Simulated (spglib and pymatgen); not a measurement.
Space group Pnma (No. 62); a = 6.603 Å, b = 4.310 Å, c = 9.974 Å, α = 90.00°, β = 90.00°, γ = 90.00°

```csv
atom,site,symmetry,x,y,z
Ho,4c,.m.,0.2217,0.7500,0.1611
Zn,4c,.m.,0.0375,0.2500,0.3939
Zn,4c,.m.,0.2222,0.2500,0.9557
Zn,4c,.m.,0.4191,0.2500,0.3547
```

The cell is strained by +2 % along [001]; perpendicular directions and fractional coordinates are kept.

### Question
Which space group has the crystal after this change?

### Answer
Orthorhombic, point group mmm (order 8, from 8), Pearson symbol oP16. Geometry alone; nothing is said of energy. Sites in one of the equivalent settings:

Space group Pnma (No. 62); a = 6.603 Å, b = 4.310 Å, c = 10.173 Å, α = β = γ = 90.00°

| atom | site | symmetry | x | y | z |
|---|---|---|---|---|---|
| Ho | 4c | .m. | 0.2217 | 0.7500 | 0.1611 |
| Zn | 4c | .m. | 0.0375 | 0.2500 | 0.3939 |
| Zn | 4c | .m. | 0.2222 | 0.2500 | 0.9557 |
| Zn | 4c | .m. | 0.4191 | 0.2500 | 0.3547 |

Coordinates from mp-30736 of the Materials Project (computed, not measured). Worked out with spglib and pymatgen to 0.01 Å.
